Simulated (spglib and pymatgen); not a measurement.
# CsAsH₂O₄: a form to analyse

The cell below is in an arbitrary setting: basis, origin, orientation and order of atoms are not standard.

```cif
data_H4As2Cs2O8
_chemical_formula_sum 'As2 Cs2 H4 O8'
_space_group_name_H-M_alt 'P 1'
_space_group_IT_number 1
_cell_length_a 11.39874
_cell_length_b 18.10710
_cell_length_c 7.09032
_cell_angle_alpha 38.450
_cell_angle_beta 34.930
_cell_angle_gamma 18.344
loop_
_space_group_symop_operation_xyz
  'x, y, z'
loop_
_atom_site_label
_atom_site_type_symbol
_atom_site_fract_x
_atom_site_fract_y
_atom_site_fract_z
_atom_site_occupancy
As1 As 0.73536 0.74934 0.43742 1
As2 As 0.73536 0.99934 0.43742 1
Cs1 Cs 0.76632 0.23386 0.43742 1
Cs2 Cs 0.76632 0.48386 0.43742 1
H1 H 0.92050 0.72491 0.88474 1
H2 H 0.92050 0.83863 0.15730 1
H3 H 0.08770 0.00503 0.99010 1
H4 H 0.08770 0.39131 0.71754 1
O1 O 0.26786 0.01030 0.62328 1
O2 O 0.95250 0.51962 0.73356 1
O3 O 0.06018 0.71578 0.62588 1
O4 O 0.26786 0.20588 0.73212 1
O5 O 0.74842 0.02002 0.14272 1
O6 O 0.74842 0.71560 0.25156 1
O7 O 0.95250 0.01192 0.24896 1
O8 O 0.06018 0.70808 0.14128 1
```

Task: Reduce this cell to its standard setting and name the space group.

Result: Orthorhombic, point group mm2, Pearson symbol oF64; the primitive cell holds 16 atoms. Sites, in one of the equivalent choices of origin:

Space group Fdd2 (No. 43); a = 11.2595 Å, b = 11.7106 Å, c = 7.9970 Å, α = β = γ = 90.00°

```
atom  site  symmetry       x       y       z
----  ----  --------  ------  ------  ------
Cs      8a       ..2  0.0000  0.0000  0.7412
H      16b         1  0.0681  0.2082  0.3723
As      8a       ..2  0.0000  0.0000  0.2567
O      16b         1  0.1212  0.0269  0.1212
O      16b         1  0.2228  0.1299  0.6203
```

Coordinates from mp-1185571 of the Materials Project (computed, not measured). Analysis: spglib and pymatgen, 0.01 Å.
